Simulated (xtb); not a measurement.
xtb input (GFN2-xTB):

```bash
xtb mol.xyz --gfn 2 --ohess tight --chrg -1 --uhf 0
```
mol.xyz:
```
5

B     -0.02673856     0.03211984    -0.35646508
Na     0.01166217     0.01201441     2.45578032
H      1.19318177    -0.00405430    -0.69643088
H     -0.58674277     1.00536363    -0.69339637
H     -0.58609734    -1.02431992    -0.72984464
```

Output:

```
           -------------------------------------------------
          |                Calculation Setup                |
           -------------------------------------------------

molecular fragmentation (1/2 indicates fragments):
11112
# atoms in fragment 1/2:     4     1
 fragment masses (1/2) :       35.82        1.01
CMA distance (Bohr)    :   4.694
constraining FC (au)   :  0.0500

           -------------------------------------------------
          |                 G F N 2 - x T B                 |
           -------------------------------------------------

        Reference                      10.1021/acs.jctc.8b01176
      * Hamiltonian:
        H0-scaling (s, p, d)           1.850000    2.230000    2.230000
        zeta-weighting                 0.500000
      * Dispersion:
        s8                             2.700000
        a1                             0.520000
        a2                             5.000000
        s9                             5.000000
      * Repulsion:
        kExp                           1.500000    1.000000
        rExp                           1.000000
      * Coulomb:
        alpha                          2.000000
        third order                    shell-resolved
        anisotropic                    true
        a3                             3.000000
        a5                             4.000000
        cn-shift                       1.200000
        cn-exp                         4.000000
        max-rad                        5.000000

          ...................................................
          :                      SETUP                      :
          :.................................................:
          :  # basis functions                  11          :
          :  # atomic orbitals                  11          :
          :  # shells                            7          :
          :  # electrons                         8          :
          :  max. iterations                   250          :
          :  Hamiltonian                  GFN2-xTB          :
          :  restarted?                      false          :
          :  GBSA solvation                  false          :
          :  PC potential                    false          :
          :  electronic temp.          300.0000000     K    :
          :  accuracy                    1.0000000          :
          :  -> integral cutoff          0.2500000E+02      :
          :  -> integral neglect         0.1000000E-07      :
          :  -> SCF convergence          0.1000000E-05 Eh   :
          :  -> wf. convergence          0.1000000E-03 e    :
          :  Broyden damping             0.4000000          :
          :  net charge                         -1          :
          :  unpaired electrons                  0          :
          ...................................................

[...]
molecular quadrupole (traceless):
                xx          xy          yy          xz          yz          zz
 q only:        1.217      -0.001       1.217       0.033       0.051      -2.434
  q+dip:        6.008      -0.004       6.006       0.214       0.314     -12.014
   full:        5.947      -0.003       5.945       0.211       0.309     -11.891

           -------------------------------------------------
          |                Geometry Summary                 |
           -------------------------------------------------

      molecular mass/u    :       36.8246196
   center of mass at/Å    :       -0.0128578      -0.0166239       1.2533100
  moments of inertia/u·Å² :        0.4087153E+01   0.5890450E+02   0.5890484E+02
rotational constants/cm⁻¹ :        0.4124542E+01   0.2861858E+00   0.2861841E+00

 * 3 selected distances

     #   Z          #   Z                                           value/Å
     1   5 B        3   1 H                                       1.2315516
     1   5 B        4   1 H                                       1.2314095 (min)
     1   5 B        5   1 H                                       1.2316241 (max)

 * 1 distinct bonds (by element types)

   Z      Z             #   av. dist./Å        max./Å        min./Å
   1 H    5 B           3     1.2315284     1.2316241     1.2314095

           -------------------------------------------------
          |               Frequency Printout                |
           -------------------------------------------------
 projected vibrational frequencies (cm⁻¹)
eigval :       -0.00    -0.00    -0.00     0.00     0.00     0.00
eigval :      201.14   372.26   372.61   952.95  1234.22  1234.35
eigval :     1969.96  1970.90  2087.79
 reduced masses (amu)
   1: 13.07   2: 11.14   3: 20.14   4: 19.61   5: 13.45   6:  2.45   7: 14.43   8:  2.47
   9:  2.47  10:  2.65  11:  1.87  12:  1.87  13:  1.85  14:  1.86  15:  1.12
 IR intensities (km·mol⁻¹)
   1: 19.87   2: 23.82   3:  8.31   4: 10.31   5: 27.70   6:  5.32   7:  5.01   8:175.40
   9:175.55  10:******  11:253.52  12:254.02  13:615.06  14:614.46  15:******
 Raman intensities (Ä⁴*amu⁻¹)
   1:  0.00   2:  0.00   3:  0.00   4:  0.00   5:  0.00   6:  0.00   7:  0.00   8:  0.00
   9:  0.00  10:  0.00  11:  0.00  12:  0.00  13:  0.00  14:  0.00  15:  0.00
 output can be read by thermo (or use thermo option).
 writing <g98.out> molden fake output.
 recommended (thermochemical) frequency scaling factor: 1.0
           -------------------------------------------------
          |             Thermodynamic Functions             |
           -------------------------------------------------

c3v symmetry found (for desy threshold:  0.10E+00) used in thermo

          ...................................................
          :                      SETUP                      :
          :.................................................:
          :  # frequencies                           9      :
          :  # imaginary freq.                       0      :
          :  linear?                             false      :
          :  only rotor calc.                    false      :
          :  symmetry                              c3v      :
          :  rotational number                       3      :
          :  scaling factor                  1.0000000      :
          :  rotor cutoff                   50.0000000 cm⁻¹ :
          :  imag. cutoff                  -20.0000000 cm⁻¹ :
          :.................................................:

    mode    ω/cm⁻¹     T·S(HO)/kcal·mol⁻¹    T·S(FR)/kcal·mol⁻¹   T·S(vib)
Note: The following floating-point exceptions are signalling: IEEE_DENORMAL
normal termination of xtb
   ------------------------------------------------------------------------
       1    201.14    -0.63288 ( 99.62%)    -0.64358 (  0.38%)    -0.63292
   ------------------------------------------------------------------------

   temp. (K)  partition function   enthalpy   heat capacity  entropy
                                   cal/mol     cal/K/mol   cal/K/mol   J/K/mol
 298.15  VIB   2.35                  821.026      5.726      4.452
         ROT  0.303E+04              888.752      2.981     18.913
         INT  0.712E+04             1709.778      8.707     23.364
         TR   0.216E+27             1481.254      4.968     36.724
         TOT                        3191.0323    13.6752    60.0880   251.4083

       T/K    H(0)-H(T)+PV         H(T)/Eh          T*S/Eh         G(T)/Eh
   ------------------------------------------------------------------------
    298.15    0.508523E-02    0.287695E-01    0.285498E-01    0.219695E-03
   ------------------------------------------------------------------------

         :::::::::::::::::::::::::::::::::::::::::::::::::::::
         ::                  THERMODYNAMIC                  ::
         :::::::::::::::::::::::::::::::::::::::::::::::::::::
         :: total free energy          -3.057403516598 Eh   ::
         ::.................................................::
         :: total energy               -3.057623211112 Eh   ::
         :: zero point energy           0.023684217847 Eh   ::
         :: G(RRHO) w/o ZPVE           -0.023464523333 Eh   ::
         :: G(RRHO) contrib.            0.000219694514 Eh   ::
         :::::::::::::::::::::::::::::::::::::::::::::::::::::

optimized geometry written to: xtbopt.xyz

           -------------------------------------------------
          | TOTAL ENERGY               -3.057623211112 Eh   |
          | TOTAL ENTHALPY             -3.028853759541 Eh   |
          | TOTAL FREE ENERGY          -3.057403516598 Eh   |
          | GRADIENT NORM               0.000122029335 Eh/α |
          | HOMO-LUMO GAP               1.464604302923 eV   |
           -------------------------------------------------

------------------------------------------------------------------------
------------------------------------------------------------------------
 total:
 SCF:
 ANC optimizer:
 analytical hessian:
```

It need not be the lowest isomer of its formula.
